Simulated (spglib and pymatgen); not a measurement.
SiO₂ in R-3m

```cif
data_O72Si36
_chemical_formula_sum 'Si36 O72'
_space_group_name_H-M_alt 'R-3m :H'
_space_group_IT_number 166
_space_group_name_Hall '-R 3 2"'
_cell_length_a 13.59700
_cell_length_b 13.59700
_cell_length_c 14.83597
_cell_angle_alpha 90.000
_cell_angle_beta 90.000
_cell_angle_gamma 120.000
loop_
_atom_site_label
_atom_site_type_symbol
_atom_site_symmetry_multiplicity
_atom_site_Wyckoff_symbol
_atom_site_fract_x
_atom_site_fract_y
_atom_site_fract_z
_atom_site_occupancy
Si1 Si 36 i 0.00018 0.22880 0.10430 1
O1 O 18 f 0.00000 0.26260 0.00000 1
O2 O 18 h 0.19825 0.09913 0.12109 1
O3 O 18 h 0.12007 0.24015 0.13033 1
O4 O 18 g 0.35256 0.35256 0.50000 1
```

Decompose the zone-centre vibrations into irreducible representations and say which are IR or Raman active.

Point group -3m, 36 atoms in the primitive cell, 108 modes. Γ = 9A1g + 9A2g + 18Eg + 7A1u + 11A2u + 18Eu. Acoustic: A2u + Eu. IR active: 10A2u + 17Eu. Raman active: 9A1g + 18Eg. Silent: 9A2g + 7A1u. (Labels as in phonopy's character tables, standard setting.)

The structure is the DFT-relaxed one (GGA, GGA+U or r2SCAN) of Materials Project entry mp-17909. Worked out with spglib and pymatgen to 0.01 Å.
